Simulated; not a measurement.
## Step by step: adsorption energy of H2O on slab B, per molecule

This concerns the adsorption energy of H2O on slab B, per molecule. Reaction: cell B + H2O (gas) → cell A. Negative: the products are lower in energy.

A: a slab of TiN (rock salt, Fm-3m) cut along (100), 35 atoms, square cell of 6.01 Å (36.1 Å²), symmetry Pmm2, 9.2 Å thick under 16 Å of vacuum, in-plane vectors held at the crystal's; planes from bottom to top: Ti4N4 × 4 | O | H2, its two faces unlike (dipole correction applied); added, foreign or displaced atoms, above the top plane: H2O bound through O to 1 Ti at 2.34 Å; partly filled levels (a metallic host or states in the gap) with PBE; against B it holds H2O more, on a cell with eight atoms a plane. Spin state of A with PBE: run without spin.

B: a slab of TiN (rock salt, Fm-3m) cut along (100), 32 atoms, square cell of 6.01 Å (36.1 Å²), symmetry P4/nmm, 6.4 Å thick under 16 Å of vacuum, in-plane vectors held at the crystal's; planes from bottom to top: Ti4N4 × 4; all atoms within 0.5 Å of the crystal's sites, so no reconstruction; partly filled levels (a metallic host or states in the gap) with PBE; spin state with PBE: run without spin.

Method: PAW, neutral cells at 0 K with nuclei at rest, on structures from PBE. The program runs with its default PAW set. Larger cells are relaxed from a start prepared with the learned potential CHGNet, on a coarser mesh till forces fall under 0.03 eV/Å, which some starts already meet. A dispersion term (D3(BJ), or D4 for r2SCAN) was computed beside these levels and is taken off wherever the name lacks it. Cell A has symmetry Pmm2 and got no random move, so less symmetric positions, which may lie lower, weren't tried.

Total energies of the cells in eV, at zero smearing width. They compare only within one column; the weights balance every element.

```
cell                       atoms  weight           PBE
-------------------------  -----  ------  ------------
A: TiN(100) slab with H2O     35      +1  -46787.19145
B: TiN(100) slab              32      −1  -46187.75506
H2O (gas)                      3      −1    -599.22149
```

PBE: (-46787.19145) − (-46187.75506) − (-599.22149) = -0.215 eV.

What follows from the PBE value: Per mole of the reaction as written, -0.215 eV × 96.485 = -20.7 kJ.

If desorption has no barrier beyond this energy and an assumed prefactor of 10^13 s⁻¹, the residence time 10^-13 s × exp(0.21 eV/k_BT) is 3.4×10^-10 s at 300 K and 5.8×10^-12 s at 600 K.
